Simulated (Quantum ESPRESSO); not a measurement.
## Quadrupole interaction in ScTl(SO₄)₂

```xyz
12
Lattice="5.0538 0.0000 0.0000 -2.5269 4.3767 0.0000 0.0000 0.0000 8.7431" Properties=species:S:1:pos:R:3 pbc="T T T"
Sc     0.0000     0.0000     0.0000
Tl     0.0000     0.0000     4.3716
S      0.0000     2.9178     1.8402
S      2.5269     1.4589     6.9030
O     -0.4386     1.5860     1.3198
O      1.3726     3.2038     1.3198
O     -0.9340     3.9635     1.3198
O      1.5928     0.4132     7.4234
O      2.0883     2.7907     7.4234
O      3.8995     1.1729     7.4234
O      0.0000     2.9178     3.3020
O      2.5269     1.4589     5.4411
```
The cell comes from the Materials Project (a computed structure). It is ScTl(SO4)2 in P321; whether this form has been observed was not checked. Stability against distortions was not tested. Forces on the atoms reach 0.34 eV/Å at this level. The run has no spin polarisation.

Computed: field gradients by a PBE PAW density (pw.x of a modified build of Quantum ESPRESSO, JTH datasets) with the all-electron reconstruction of Petrilli and co-workers, 22.5 Ha, k-mesh 5×5×3 through Γ.

```tsv
site	site symmetry	Vzz (a.u.)	η_Q	∣C_Q∣ (MHz)
Sc (atom 1)	32	-0.236	0.00	12.2 (⁴⁵Sc)
Tl (atom 2)	32	0.317	0.00	–
S (atoms 3, 4)	3	-0.315	0.00	5.01 (³³S)
O1 (atoms 5, 6, 7, 8, 9, 10)	1	1.454	0.10	8.74 (¹⁷O)
O2 (atoms 11, 12)	3	1.324	0.00	7.96 (¹⁷O)
```

Quadrupole moments taken as inputs (sizes, barn, from the tables of PySCF and pymatgen): ⁴⁵Sc 0.22, ³³S 0.0678, ¹⁷O 0.0256.

Convention: |Vzz| is the largest principal value, η_Q = (Vxx − Vyy)/Vzz, |C_Q| = |eQVzz/h|. Cores are frozen. Against all-electron runs on small test molecules, this scheme's |Vzz| missed by −11 % on Sc, −3 % on S, −2 to +6 % on O. Tl had no test against all-electron runs. Spin–orbit coupling is left out, a limit on Tl.
